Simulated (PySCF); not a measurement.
Gas-phase reaction: Ga2F6 + 2 Cl2 + N2 ⇌ 2 GaCl2 + 2 NF3

Computed with PySCF and rigid-rotor harmonic-oscillator thermochemistry at 1 bar. † marks an energy on the PBE0/def2-TZVP geometry and frequencies. CCSD(T) freezes the core. Open shells (unrestricted): GaCl2 (multiplicity 2); the rest are closed-shell singlets. B3LYP is the form with VWN-RPA correlation. Ga: all electrons, no relativistic terms. Ga2F6, GaCl2: computed as isolated molecules; such fragments, hydroxides, amides, oligomers or adducts are transient or little studied in the gas. CCSD(T) isn't extrapolated to the basis-set limit. The harmonic model lacks anharmonicity and excited electronic states, which grow with temperature; levels with a mode under 35 cm⁻¹ are left out. Soft modes under 120 cm⁻¹ make the harmonic entropy rough for Ga2F6, GaCl2.

ΔH° and ΔS° at 298 K: B3LYP/def2-TZVP† 1267 kJ, 59 J/K; BLYP/def2-TZVP† 1206 kJ, 59 J/K; CCSD(T)/def2-SVP† 1402 kJ, 59 J/K; HF/def2-TZVP† 1406 kJ, 59 J/K; PBE0/def2-QZVP† 1236 kJ, 59 J/K; PBE0/def2-SVP† 1191 kJ, 59 J/K.

### Question
With the heat capacities included, give log10 K (1 bar) at 500, 600, 1000, 1400, 1600 K from B3LYP/def2-TZVP†, BLYP/def2-TZVP†, CCSD(T)/def2-SVP†, HF/def2-TZVP†, PBE0/def2-QZVP†, PBE0/def2-SVP†.

### Answer
```
T (K)  B3LYP/def2-TZVP†  BLYP/def2-TZVP†  CCSD(T)/def2-SVP†  HF/def2-TZVP†  PBE0/def2-QZVP†  PBE0/def2-SVP†
-----  ----------------  ---------------  -----------------  -------------  ---------------  --------------
500              -129.4           -123.0             -143.5         -144.0           -126.2          -121.5
600              -107.5           -102.1             -119.2         -119.6           -104.8          -100.9
1000              -63.7            -60.5              -70.8          -71.0            -62.1           -59.8
1400              -45.0            -42.8              -50.1          -50.3            -43.9           -42.2
1600              -39.2            -37.2              -43.6          -43.8            -38.2           -36.8
```
